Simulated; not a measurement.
This concerns the energy change on adding N to slab B from N2 (gas). Reaction: cell B + 1/2 N2 (gas) → cell A. A negative value means that the right-hand side lies lower.

Cell A: a slab of TiN (rock salt, Fm-3m) cut along (100), 33 atoms, square cell of 6.01 Å (36.1 Å²), symmetry P4mm, 7.5 Å thick under 16 Å of vacuum, in-plane vectors held at the crystal's; planes from bottom to top: Ti4N4 × 4 | N, its two faces unlike (dipole correction applied); added, foreign or displaced atoms, above the top plane: N bound to 1 N at 1.35 Å; partly filled levels (a metallic host or states in the gap) with PBE; against B it holds N more, on a cell with eight atoms a plane; spin state with PBE: no moments, k-point mesh 4×4×1.
```yaml
crystal:
  lattice:
    - [6.00621, 0.00000, 0.00000]
    - [0.00000, 6.00621, 0.00000]
    - [0.00000, 0.00000, 23.47237]
  atoms:
    - { symbol: Ti, position: [0.99999, 0.00000, 0.34679] }
    - { symbol: N, position: [0.24956, 0.24957, 0.33880] }
    - { symbol: N, position: [0.99999, 0.00000, 0.43047] }
    - { symbol: Ti, position: [0.25149, 0.25150, 0.43241] }
    - { symbol: Ti, position: [0.00000, 0.00000, 0.51773] }
    - { symbol: N, position: [0.24816, 0.24815, 0.52362] }
    - { symbol: N, position: [0.00001, 0.00000, 0.61446] }
    - { symbol: Ti, position: [0.24700, 0.24699, 0.60992] }
    - { symbol: Ti, position: [0.99999, 0.50000, 0.34636] }
    - { symbol: N, position: [0.24956, 0.75043, 0.33880] }
    - { symbol: N, position: [0.99999, 0.50000, 0.42994] }
    - { symbol: Ti, position: [0.25149, 0.74850, 0.43241] }
    - { symbol: Ti, position: [0.00000, 0.50000, 0.52068] }
    - { symbol: N, position: [0.24816, 0.75185, 0.52362] }
    - { symbol: N, position: [0.00001, 0.50000, 0.61405] }
    - { symbol: Ti, position: [0.24700, 0.75301, 0.60992] }
    - { symbol: Ti, position: [0.49999, 0.00000, 0.34636] }
    - { symbol: N, position: [0.75042, 0.24957, 0.33880] }
    - { symbol: N, position: [0.49999, 0.00000, 0.42994] }
    - { symbol: Ti, position: [0.74849, 0.25150, 0.43241] }
    - { symbol: Ti, position: [0.50000, 0.00000, 0.52068] }
    - { symbol: N, position: [0.75184, 0.24816, 0.52362] }
    - { symbol: N, position: [0.50001, 0.00000, 0.61405] }
    - { symbol: Ti, position: [0.75302, 0.24699, 0.60992] }
    - { symbol: Ti, position: [0.49999, 0.50000, 0.34653] }
    - { symbol: N, position: [0.75042, 0.75043, 0.33880] }
    - { symbol: N, position: [0.49999, 0.50000, 0.43148] }
    - { symbol: Ti, position: [0.74849, 0.74850, 0.43241] }
    - { symbol: Ti, position: [0.50000, 0.50000, 0.51858] }
    - { symbol: N, position: [0.75184, 0.75184, 0.52362] }
    - { symbol: N, position: [0.50001, 0.50000, 0.60181] }
    - { symbol: Ti, position: [0.75302, 0.75301, 0.60992] }
    - { symbol: N, position: [0.50001, 0.50000, 0.65921] }
```

Cell B: a slab of TiN (rock salt, Fm-3m) cut along (100), 32 atoms, square cell of 6.01 Å (36.1 Å²), symmetry P4/nmm, 6.4 Å thick under 16 Å of vacuum, in-plane vectors held at the crystal's; planes from bottom to top: Ti4N4 × 4; all atoms within 0.5 Å of the crystal's sites, so no reconstruction; partly filled levels (a metallic host or states in the gap) with PBE; spin state with PBE: run without spin, k-point mesh 4×4×1.
```yaml
crystal:
  lattice:
    - [6.00621, 0.00000, 0.00000]
    - [0.00000, 6.00621, 0.00000]
    - [0.00000, 0.00000, 22.37055]
  atoms:
    - { symbol: Ti, position: [0.00000, 0.00000, 0.36377] }
    - { symbol: N, position: [0.25000, 0.25000, 0.35603] }
    - { symbol: N, position: [0.00000, 0.00000, 0.45106] }
    - { symbol: Ti, position: [0.25000, 0.25000, 0.45524] }
    - { symbol: Ti, position: [0.00000, 0.00000, 0.54476] }
    - { symbol: N, position: [0.25000, 0.25000, 0.54894] }
    - { symbol: N, position: [0.00000, 0.00000, 0.64397] }
    - { symbol: Ti, position: [0.25000, 0.25000, 0.63623] }
    - { symbol: Ti, position: [0.00000, 0.50000, 0.36377] }
    - { symbol: N, position: [0.25000, 0.75000, 0.35603] }
    - { symbol: N, position: [0.00000, 0.50000, 0.45106] }
    - { symbol: Ti, position: [0.25000, 0.75000, 0.45524] }
    - { symbol: Ti, position: [0.00000, 0.50000, 0.54476] }
    - { symbol: N, position: [0.25000, 0.75000, 0.54894] }
    - { symbol: N, position: [0.00000, 0.50000, 0.64397] }
    - { symbol: Ti, position: [0.25000, 0.75000, 0.63623] }
    - { symbol: Ti, position: [0.50000, 0.00000, 0.36377] }
    - { symbol: N, position: [0.75000, 0.25000, 0.35603] }
    - { symbol: N, position: [0.50000, 0.00000, 0.45106] }
    - { symbol: Ti, position: [0.75000, 0.25000, 0.45524] }
    - { symbol: Ti, position: [0.50000, 0.00000, 0.54476] }
    - { symbol: N, position: [0.75000, 0.25000, 0.54894] }
    - { symbol: N, position: [0.50000, 0.00000, 0.64397] }
    - { symbol: Ti, position: [0.75000, 0.25000, 0.63623] }
    - { symbol: Ti, position: [0.50000, 0.50000, 0.36377] }
    - { symbol: N, position: [0.75000, 0.75000, 0.35603] }
    - { symbol: N, position: [0.50000, 0.50000, 0.45106] }
    - { symbol: Ti, position: [0.75000, 0.75000, 0.45524] }
    - { symbol: Ti, position: [0.50000, 0.50000, 0.54476] }
    - { symbol: N, position: [0.75000, 0.75000, 0.54894] }
    - { symbol: N, position: [0.50000, 0.50000, 0.64397] }
    - { symbol: Ti, position: [0.75000, 0.75000, 0.63623] }
```

Reference: an isolated N2 molecule (singlet) in a box of 11 × 11 × 13 Å.

All numbers come from an electronic-structure code, plane waves with PAW, the program's default PAW set, cutoff 420 eV, 500 eV for r2SCAN. The structures are at rest with PBE, within the held lattices; other levels are single points on them. Neutral cells; Fermi-Dirac smearing of at most 0.05 eV in the solids, energies taken to zero width. The lattices are those relaxed with PBE, so at other levels the solids can be strained, which adds to the spread. Larger cells are relaxed from a start prepared with the learned potential CHGNet, on a coarser mesh till forces fall under 0.03 eV/Å, which some starts already meet. A dispersion term (D3(BJ), or D4 for r2SCAN) was computed beside these levels and is taken off wherever the name lacks it. Static lattices, no vibrational contributions. Cells are local rest points, mostly with their start's symmetry. Values are for these cell sizes. Cell A has symmetry P4mm and got no random move, so less symmetric positions, which may lie lower, weren't tried.

Task: Estimate the value that PBE returns for this input.

Result: 1.42 eV, for cell B + 1/2 N2 (gas) → cell A.

Task: How does the value move with the functional?

Result: 
```json
[
 {"Level": "r2SCAN", "value (eV)": "1.32", "less PBE": "-0.10"}
]
```

The levels span 0.10 eV, from r2SCAN (1.32) to PBE (1.42).
